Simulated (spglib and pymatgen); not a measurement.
The cell below is in an arbitrary setting: basis, origin, orientation and order of atoms are not standard.

```
BaSe2O5
1.0
    4.17760   -11.75861     9.79226
    4.58025     0.00000     0.00000
    0.00000    11.75861     0.00000
Ba O Se
4 20 8
Direct
  0.48130   0.50628   0.68247
  0.40690   0.06908   0.94767
  0.90690   0.56908   0.60807
  0.98130   0.00628   0.02207
  0.98270   0.01548   0.54397
  0.24340   0.70158   0.75467
  0.20280   0.18448   0.91767
  0.18540   0.89088   0.40027
  0.04060   0.94818   0.85277
  0.34760   0.12718   0.65977
  0.78680   0.32648   0.12187
  0.74340   0.20158   0.47407
  0.60140   0.74888   0.43647
  0.70280   0.68448   0.22987
  0.14480   0.37378   0.15607
  0.64480   0.87378   0.87547
  0.68540   0.39088   0.71247
  0.54060   0.44818   0.97037
  0.28680   0.82648   0.19367
  0.90550   0.55988   0.08617
  0.48270   0.51548   0.16337
  0.10140   0.24888   0.50827
  0.84760   0.62718   0.77737
  0.40550   0.05988   0.46677
  0.29900   0.20048   0.25017
  0.58920   0.37488   0.37997
  0.70170   0.34288   0.17817
  0.68650   0.73248   0.66297
  0.20170   0.84288   0.96717
  0.08920   0.87488   0.54037
  0.18650   0.23248   0.45197
  0.79900   0.70048   0.08977
```

Problem. Reduce this cell to its standard setting and name the space group.

Solution. Monoclinic, point group 2/m, Pearson symbol mP32; the primitive cell holds 32 atoms. Sites, in one of the equivalent choices of origin:

Space group P2₁/c (No. 14); a = 4.5803 Å, b = 11.7586 Å, c = 9.8005 Å, α = 90.00°, β = 92.35°, γ = 90.00°

```json
[
 {"atom": "Ba", "site": "4e", "symmetry": "1", "x": "0.7558", "y": "0.3302", "z": "0.0372"},
 {"atom": "Se", "site": "4e", "symmetry": "1", "x": "0.1872", "y": "0.1055", "z": "0.2424"},
 {"atom": "Se", "site": "4e", "symmetry": "1", "x": "0.2677", "y": "0.4198", "z": "0.3549"},
 {"atom": "O", "site": "4e", "symmetry": "1", "x": "0.2430", "y": "0.0588", "z": "0.4035"},
 {"atom": "O", "site": "4e", "symmetry": "1", "x": "0.1555", "y": "0.6561", "z": "0.2587"},
 {"atom": "O", "site": "4e", "symmetry": "1", "x": "0.1185", "y": "0.9641", "z": "0.1573"},
 {"atom": "O", "site": "4e", "symmetry": "1", "x": "0.2868", "y": "0.3597", "z": "0.2007"},
 {"atom": "O", "site": "4e", "symmetry": "1", "x": "0.2336", "y": "0.3097", "z": "0.4614"}
]
```

Structure: Materials Project mp-28536, relaxed with DFT. (spglib and pymatgen; tolerance 0.01 Å.)
